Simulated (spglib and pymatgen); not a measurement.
This cell was written in a non-standard basis with a shifted origin.

```
Hg3As2H2O8
1.0
   -7.78026    -0.47832   -10.40794
    5.86780    -6.17457    -2.57075
   -0.77245     0.02861     7.99673
As H Hg O
4 4 6 16
Cartesian
 -5.02424  -1.00335  -4.19001
 -0.22444  -3.06568   3.58389
 -3.16035  -0.95057   0.15051
 -2.09236  -5.06282 -10.19414
  1.25237  -4.81963  -2.94630
 -2.29812  -2.28640   1.90999
 -0.01867  -5.84209  -8.52024
 -3.56916  -3.30886  -3.66396
 -4.52980  -4.26636  -6.51429
 -0.11611  -2.73546  -0.33883
 -2.20069  -5.39303  -6.27142
 -5.61247  -1.01546  -8.54836
 -1.79967  -0.96708  -3.48787
  2.21300  -3.86214  -0.09597
 -3.07269  -1.60363   1.77917
 -6.44440  -0.62927  -3.28819
  0.35107  -4.44952  -3.31227
  2.47619  -5.43969  -2.33493
 -1.08516  -4.83384  -8.83966
 -4.47346  -1.80893  -0.61972
 -5.11191  -0.35030  -5.81867
 -0.45919  -3.32326  -5.76732
 -1.74019  -1.32465  -0.75131
  4.04436  -4.76155   0.70111
 -1.70231  -6.48188 -11.13672
  1.41910  -2.88862   3.09657
 -4.79298  -2.68880  -4.27532
 -0.61448  -1.64662   4.52646
  2.15667  -6.31956  -5.99054
 -2.66787  -3.67897  -3.29798
```

Reduce this cell to its standard setting and name the space group.

Monoclinic, point group 2/m, Pearson symbol mS60; the primitive cell holds 30 atoms. Sites, in one of the equivalent choices of origin:

Space group C2/c (No. 15); a = 13.501 Å, b = 8.713 Å, c = 9.653 Å, α = 90.00°, β = 127.07°, γ = 90.00°

| atom | site | symmetry | x | y | z |
|---|---|---|---|---|---|
| Hg | 8f | 1 | 0.4279 | 0.1525 | 0.0813 |
| Hg | 4e | 2 | 0.0000 | 0.2356 | 0.2500 |
| H | 8f | 1 | 0.3518 | 0.4571 | 0.1725 |
| As | 8f | 1 | 0.1984 | 0.0723 | 0.6321 |
| O | 8f | 1 | 0.1067 | 0.0193 | 0.6975 |
| O | 8f | 1 | 0.1344 | 0.2442 | 0.5181 |
| O | 8f | 1 | 0.1968 | 0.0722 | 0.0119 |
| O | 8f | 1 | 0.1517 | 0.3861 | 0.1917 |

The structure is the DFT-relaxed one (GGA, GGA+U or r2SCAN) of Materials Project entry mp-1193677. Worked out with spglib and pymatgen to 0.01 Å.
